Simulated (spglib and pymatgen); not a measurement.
Space group Pm-3m (No. 221); a = b = c = 4.944 Å, α = β = γ = 90.00°

```csv
atom,site,symmetry,x,y,z
Pm,3c,4/mm.m,0.0000,0.5000,0.5000
Pb,1a,m-3m,0.0000,0.0000,0.0000
```

Task: How many optical modes are there at Γ, of which symmetry, and which show in IR and Raman spectra?

Result: Point group m-3m, 4 atoms in the primitive cell, 12 modes. Γ = 3T1u + T2u. Acoustic: T1u. IR active: 2T1u. Raman active: none. Silent: T2u. (Labels as in phonopy's character tables, standard setting.)

Structure: Materials Project mp-867189, relaxed with DFT. (spglib and pymatgen; tolerance 0.01 Å.)
